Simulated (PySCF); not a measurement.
Gas-phase reaction: 2 vinylsilane = (CH3)2SiH2 + H3SiCCH

Computed with PySCF and rigid-rotor harmonic-oscillator thermochemistry at 1 bar. † marks an energy on the PBE0/def2-TZVP geometry and frequencies. All species are closed-shell singlets. B3LYP is the form with VWN-RPA correlation. The harmonic model lacks anharmonicity and excited electronic states, which grow with temperature; levels with a mode under 35 cm⁻¹ are left out. Internal rotation in vinylsilane, (CH3)2SiH2 is treated as a harmonic vibration of one conformer, which makes the entropy rough.

| level | ΔE electronic, kJ | ΔH°(298 K), kJ | ΔS°(298 K), J/K | ΔG°(2500 K), kJ |
|---|---|---|---|---|
| B3LYP/def2-TZVP† | -31 | -29 | -7 | -23 |
| BLYP/def2-TZVP† | -29 | -28 | -7 | -21 |
| HF/def2-TZVP† | -29 | -27 | -7 | -21 |
| M06-2X/def2-TZVP† | -42 | -41 | -7 | -34 |
| PBE/def2-TZVP† | -30 | -29 | -7 | -22 |
| PBE0/def2-SVP† | -22 | -21 | -7 | -14 |
ΔH° is lowest at M06-2X/def2-TZVP† and highest at PBE0/def2-SVP†. No reference value is set beside these.
